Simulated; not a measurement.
**How far to go with the plane-wave cutoff: InAs (Fm-3m, 2 atoms in the cell)**

```xyz
2
Lattice="0.0000 2.8917 2.8917 2.8917 0.0000 2.8917 2.8917 2.8917 0.0000" Properties=species:S:1:pos:R:3 pbc="T T T"
In     2.8917     2.8917     2.8917
As     0.0000     0.0000     0.0000
```

Method of the run: LDA (PW92), default PAW files made with PBE (plane waves).

Base settings: basis.ecutwfc = 420 eV; kpoints.mp_grid.grid = 10 10 10; hamiltonian.xc = lda; hamiltonian.pseudopotentials = {kind: paw} (the program's default PAW files); scf.occupations.method = gaussian; scf.occupations.width = 0.1 eV.

The second cell is the first with its lattice scaled by 0.98.

The mesh stays at the base's, so the ladder's end is converged at best in this setting alone.

The first pressure column holds the program's estimate of the finite-basis (Pulay) stress, which hides part of the cutoff error; the other is without it.

Only quantities that move along the ladder and can be compared are tabulated.

The count of work is k-points × plane waves × bands × iterations; it is no time. 

The starting cell comes from a database of computed structures (which also holds hypothetical and non-ambient phases and stackings), without a prior relaxation at this level. Its lattice was rescaled by up to half a per cent. In the base run, with a pressure of about -6 GPa the cell is away from its equilibrium volume at this level. The run gives no clean gap (levels at the Fermi energy touch, overlap or are partly filled at this smearing), which alone does not show that the compound is a metal.

| basis.ecutwfc | free energy less the last step's (meV/atom) | energy of the compressed cell less the first (meV/atom) | pressure (GPa) | pressure without the Pulay estimate (GPa) | count of work / last |
|---|---|---|---|---|---|
| 145 eV | 45697.52 | -174.57 | -26.44 | -1017.93 | 0.059 |
| 170 eV | 18806.71 | 113.35 | -9.87 | -515.62 | 0.084 |
| 190 eV | 9194.36 | -0.77 | -6.87 | -293.41 | 0.092 |
| 210 eV | 4319.22 | -62.02 | -9.30 | -162.44 | 0.11 |
| 230 eV | 1923.25 | -17.38 | -3.87 | -87.22 | 0.11 |
| 250 eV | 792.72 | -39.28 | -5.52 | -45.29 | 0.12 |
| 295 eV | 86.82 | -40.52 | -5.86 | -11.93 | 0.13 |
| 335 eV | 9.37 | -38.46 | -5.91 | -6.67 | 0.18 |
| 380 eV | 2.04 | -39.03 | -5.97 | -6.02 | 0.25 |
| 420 eV | 1.26 | -39.04 | -5.97 | -6.00 | 0.27 |
| 460 eV | 0.79 | -39.07 | -5.97 | -5.99 | 0.30 |
| 505 eV | 0.55 | -39.08 | -5.97 | -5.98 | 0.35 |
| 565 eV | 0.32 | -39.08 | -5.97 | -5.98 | 0.41 |
| 630 eV | 0.12 | -39.08 | -5.97 | -5.98 | 0.51 |
| 735 eV | 0.05 | -39.08 | -5.97 | -5.97 | 0.60 |
| 840 eV | 0.02 | -39.08 | -5.97 | -5.97 | 0.76 |
| 1010 eV | 0.00 | -39.08 | -5.97 | -5.97 | 1.0 |

Coarsest basis.ecutwfc that holds the free energy within 0.5 meV/atom of the last step, with all finer ones: 565 eV, at 0.41 of the last step's count of work; the step before is off by 0.55 meV/atom.

Coarsest basis.ecutwfc that holds the pressure within 0.5 GPa of the last step, with all finer ones: 250 eV, at 0.12 of the last step's count of work; the step before is off by 2.1 GPa.

Coarsest basis.ecutwfc that holds the pressure without the Pulay estimate within 0.5 GPa of the last step, with all finer ones: 380 eV, at 0.25 of the last step's count of work; the step before is off by 0.70 GPa.

The energy difference between the two cells stays within 1 meV/atom of the last step's from 335 eV on, the total only from 460 eV on: much of the error is common to both cells and cancels.

At the lowest cutoff the pressure without the Pulay estimate lies 1010 GPa under the last step's, the usual sign of Pulay stress in an incomplete plane-wave basis.

Keys are those of the program.
